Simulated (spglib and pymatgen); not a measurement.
Space group Pm-3m (No. 221); a = 3.891 Å, b = 3.891 Å, c = 3.891 Å, α = 90.00°, β = 90.00°, γ = 90.00°

| atom | site | symmetry | x | y | z |
|---|---|---|---|---|---|
| Cr | 1a | m-3m | 0.0000 | 0.0000 | 0.0000 |
| Pd | 3c | 4/mm.m | 0.0000 | 0.5000 | 0.5000 |

### Question
Which lines does a powder of this crystal give with Fe Kα radiation (λ = 1.93735 Å)?

### Answer
Simulated powder pattern, Fe Kα, λ = 1.93735 Å (kinematic, ideal powder, no thermal factors, no anomalous dispersion; the 30 strongest lines at most, above 1 %, up to 2θ = 90°):

```tsv
2θ (°)	d (Å)	I/Imax (%)	hkl
28.83	3.891	7.4	(100)
41.23	2.751	5.9	(110)
51.09	2.246	100	(111)
59.73	1.945	47	(200)
67.65	1.740	2.9	(210)
75.15	1.588	2.2	(211)
89.52	1.376	32	(220)
```

Structure: Materials Project mp-865786, relaxed with DFT. Worked out with spglib and pymatgen to 0.01 Å.
